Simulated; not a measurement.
The structure below was handed to an optimiser as a first guess. [C4H11Ge]+, multiplicity 3.

```xyz
16

C     -1.4279    -0.4017     1.2795
C     -0.2816    -0.4680     0.2370
C     -0.8613    -0.3011    -1.1667
C      0.7275     0.6727     0.5085
Ge     2.2539     0.5983    -0.7112
H     -2.1070    -1.1918     1.1088
H     -1.9295     0.5499     1.2181
H     -0.9927    -0.5240     2.2943
H      0.2651    -1.4237     0.3079
H     -1.4359     0.5986    -1.2530
H     -0.0462    -0.3173    -1.9069
H     -1.5120    -1.1383    -1.4301
H      1.1134     0.6328     1.5352
H      0.2100     1.6514     0.3699
H      3.4119     1.6417    -0.7250
H      2.6125    -0.5796    -1.6663
```
Charge +1, spin multiplicity 3.

Calculation: PBE0/def2-TZVP, unrestricted.

After 24 energy evaluations the energy has fallen by 37.1 kcal/mol and the intended bonds are there. The end point (C1): minimum.

Final geometry:
```xyz
16

C     -1.2746    -0.4058     1.2836
C     -0.2602    -0.4460     0.0698
C     -0.9922    -0.2446    -1.2436
C      0.6719     0.6271     0.4700
Ge     2.2987     0.5441    -1.0517
H     -1.9828    -1.2136     1.0733
H     -1.8079     0.5438     1.3164
H     -0.7871    -0.5960     2.2382
H      0.2171    -1.4296     0.1177
H     -1.4731     0.7358    -1.2839
H     -0.3224    -0.3324    -2.1038
H     -1.7647    -1.0044    -1.3650
H      1.2805     0.4736     1.3619
H      0.3509     1.6601     0.3233
H      2.9228     1.8842    -0.5948
H      2.9233    -0.7966    -0.6112
```

At this level the state lies 54.8 kcal/mol above the end found at multiplicity 1. At the end point <S²> = 2.00. Bonds are judged by distance (1.2 times the sum of covalent radii, 1.32 for bridging hydrogen, 1.5 where pieces are held stiffly; atoms across a flat four-ring of two O, N, S or halogen bridges, and doubly bridged s-block atoms, are not joined).
